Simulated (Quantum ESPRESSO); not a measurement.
Effort and miss along a sweep of ecutwfc: SiO₂ (C2/m, 36 atoms in the cell)

Cell: a = 9.1996 Å, b = 9.1996 Å, c = 8.9271 Å, α = 98.72°, β = 98.72°, γ = 111.01°.

Method of the run: PBEsol, GBRV 1.5 ultrasoft (PBESOL) pseudopotentials (plane waves; Quantum ESPRESSO).

Base settings: ecutwfc = 40 Ry; ecutrho = 200 Ry; occupations = smearing; smearing = gauss; degauss = 0.0036749 Ry; potentials = {Si: si_pbesol_v1.uspp.F.UPF, O: o_pbesol_v1.2.uspp.F.UPF}; K_POINTS = automatic 2 2 2 0 0 0; conv_thr = 1e-10 Ry.

Misses are taken against the tightest run, 46 Ry (ecutrho: 200 Ry → 230 Ry), which need not be fully converged itself. The energy is the free energy per atom.

The count of work is k-points × plane waves × bands × iterations; it is no time, and leaves out set-up, grids and terms that scale otherwise. Core times come from one kind of shared machine and are given to one figure; runs under 30 s give none.

The starting cell comes from a database of computed structures (which also holds hypothetical and non-ambient phases and stackings), without a prior relaxation at this level.

| ecutwfc | energy less reference (meV/atom) | pressure less reference (GPa) | largest difference in the force on any atom (eV/Å) | count of work / reference | core time / reference (rough) |
|---|---|---|---|---|---|
| 16 Ry (ecutrho: 200 Ry → 80 Ry) | 5975.05 | -131.68 | 1.225 | 0.17 | 0.3 |
| 20 Ry (ecutrho: 200 Ry → 100 Ry) | 2034.14 | -63.21 | 0.154 | 0.27 | 0.4 |
| 24 Ry (ecutrho: 200 Ry → 120 Ry) | 649.66 | -26.86 | 0.028 | 0.38 | 0.7 |
| 28 Ry (ecutrho: 200 Ry → 140 Ry) | 175.25 | -9.66 | 0.033 | 0.48 | 0.8 |
| 32 Ry (ecutrho: 200 Ry → 160 Ry) | 35.72 | -2.71 | 0.003 | 0.58 | 0.9 |
| 36 Ry (ecutrho: 200 Ry → 180 Ry) | 5.10 | -0.43 | 0.002 | 0.69 | 0.9 |
| 40 Ry | 1.19 | 0.10 | 0.001 | 0.81 | 2 |
| 46 Ry (ecutrho: 200 Ry → 230 Ry) | 0.00 | 0.00 | 0.000 | 1.0 | 1 |

Coarsest setting among those run that, with all tighter ones, holds the energy within 20 meV/atom of the reference: 36 Ry (ecutrho: 200 Ry → 180 Ry), off by 5.1 meV/atom; its saving against the reference is no more than about a factor of 2 in the count of work.

The step from 16 Ry (ecutrho: 200 Ry → 80 Ry) to 28 Ry (ecutrho: 200 Ry → 140 Ry): it takes the miss in the energy from 6000 to 180 meV/atom, for 2.7 times the count of work and roughly 2 times the time.
